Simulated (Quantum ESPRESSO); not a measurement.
Quadrupole interaction in Cs2CaF4

```yaml
crystal:
  lattice:
    - [-2.24926, 2.24926, 7.41650]
    - [2.24926, -2.24926, 7.41650]
    - [2.24926, 2.24926, -7.41650]
  atoms:
    - { symbol: Cs, position: [0.64931, 0.64931, 0.00000] }
    - { symbol: Cs, position: [0.35069, 0.35069, 0.00000] }
    - { symbol: Ca, position: [0.00000, 0.00000, 0.00000] }
    - { symbol: F, position: [0.00000, 0.50000, 0.50000] }
    - { symbol: F, position: [0.50000, 0.00000, 0.50000] }
    - { symbol: F, position: [0.84790, 0.84790, 0.00000] }
    - { symbol: F, position: [0.15210, 0.15210, 0.00000] }
```
The cell comes from the Materials Project (a computed structure). It is Cs2CaF4 in I4/mmm; whether this form has been observed was not checked. Stability against distortions was not tested.

Computed: field gradients by PBE PAW (JTH datasets; density from pw.x of a modified build of Quantum ESPRESSO, gradients reconstructed from it by a script), 22.5 Ha, k-mesh 7×7×7 through Γ.

```tsv
site	site symmetry	Vzz (10²¹ V/m²)	η_Q	∣C_Q∣ (MHz)
Cs (atoms 1, 2)	4mm	-2.60	0.00	0.22 (¹³³Cs)
Ca (atom 3)	4/mmm	-0.53	0.00	0.52 (⁴³Ca)
F1 (atoms 4, 5)	mmm	1.20	0.17	–
F2 (atoms 6, 7)	4mm	0.22	0.00	–
```

Quadrupole moments taken as inputs (sizes, barn, from the tables of PySCF and pymatgen): ¹³³Cs 0.00343, ⁴³Ca 0.0408.

Convention: |Vzz| is the largest principal value, η_Q = (Vxx − Vyy)/Vzz, |C_Q| = |eQVzz/h|. Cores are frozen. Against all-electron runs on small test molecules, this scheme's |Vzz| missed by −6 to +4 % (−29 % in KF) on F. Cs, Ca had no test against all-electron runs. Spin–orbit coupling is left out, a limit on Cs.
